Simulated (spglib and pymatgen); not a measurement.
```cif
data_Ag3Ge3Tm3
_chemical_formula_sum 'Tm3 Ag3 Ge3'
_space_group_name_H-M_alt 'P-62m'
_space_group_IT_number 189
_space_group_name_Hall 'P -6 -2'
_cell_length_a 7.04890
_cell_length_b 7.04890
_cell_length_c 4.15545
_cell_angle_alpha 90.000
_cell_angle_beta 90.000
_cell_angle_gamma 120.000
loop_
_atom_site_label
_atom_site_type_symbol
_atom_site_symmetry_multiplicity
_atom_site_Wyckoff_symbol
_atom_site_fract_x
_atom_site_fract_y
_atom_site_fract_z
_atom_site_occupancy
Tm1 Tm 3 g 0.41644 0.41644 0.50000 1
Ag1 Ag 3 f 0.00000 0.25181 0.00000 1
Ge1 Ge 2 c 0.33333 0.66667 0.00000 1
Ge2 Ge 1 b 0.00000 0.00000 0.50000 1
```

Task: Which lines does a powder of this crystal give with Cu Kα radiation (λ = 1.54184 Å)?

Result: Simulated powder pattern, Cu Kα, λ = 1.54184 Å (kinematic, ideal powder, no thermal factors, no anomalous dispersion; the 30 strongest lines at most, above 1 %, up to 2θ = 90°):

| 2θ (°) | d (Å) | I/Imax (%) | hkl |
|---|---|---|---|
| 25.27 | 3.524 | 5.3 | (1 1 -2 0) |
| 25.94 | 3.435 | 4.0 | (1 0 -1 1) |
| 29.26 | 3.052 | 11 | (2 0 -2 0) |
| 33.33 | 2.688 | 100 | (1 1 -2 1) |
| 36.53 | 2.460 | 87 | (2 0 -2 1) |
| 39.04 | 2.307 | 47 | (2 1 -3 0) |
| 43.56 | 2.078 | 28 | (0002) |
| 44.53 | 2.035 | 18 | (3 0 -3 0) |
| 44.94 | 2.017 | 10 | (2 1 -3 1) |
| 51.89 | 1.762 | 2.6 | (2 2 -4 0) |
| 53.34 | 1.718 | 4.5 | (2 0 -2 2) |
| 54.17 | 1.693 | 14 | (3 1 -4 0) |
| 56.74 | 1.622 | 2.7 | (2 2 -4 1) |
| 58.90 | 1.568 | 24 | (3 1 -4 1) |
| 59.91 | 1.544 | 26 | (2 1 -3 2) |
| 60.68 | 1.526 | 2.8 | (4 0 -4 0) |
| 64.05 | 1.454 | 12 | (3 0 -3 2) |
| 70.72 | 1.332 | 2.7 | (4 1 -5 0) |
| 71.03 | 1.327 | 22 | (3 2 -5 1) |
| 71.94 | 1.313 | 12 | (3 1 -4 2) |
| 73.45 | 1.289 | 10 | (1 1 -2 3) |
| 74.85 | 1.269 | 5.2 | (4 1 -5 1) |
| 75.35 | 1.261 | 10 | (2 0 -2 3) |
| 77.62 | 1.230 | 2.7 | (4 0 -4 2) |
| 78.31 | 1.221 | 4.2 | (5 0 -5 0) |
| 82.02 | 1.175 | 3.6 | (3 3 -6 0) |
| 82.31 | 1.171 | 6.4 | (5 0 -5 1) |
| 83.86 | 1.154 | 3.9 | (4 2 -6 0) |
| 86.86 | 1.121 | 3.1 | (4 1 -5 2) |
| 87.82 | 1.112 | 3.7 | (4 2 -6 1) |

Coordinates from mp-1078772 of the Materials Project (computed, not measured). Worked out with spglib and pymatgen to 0.01 Å.
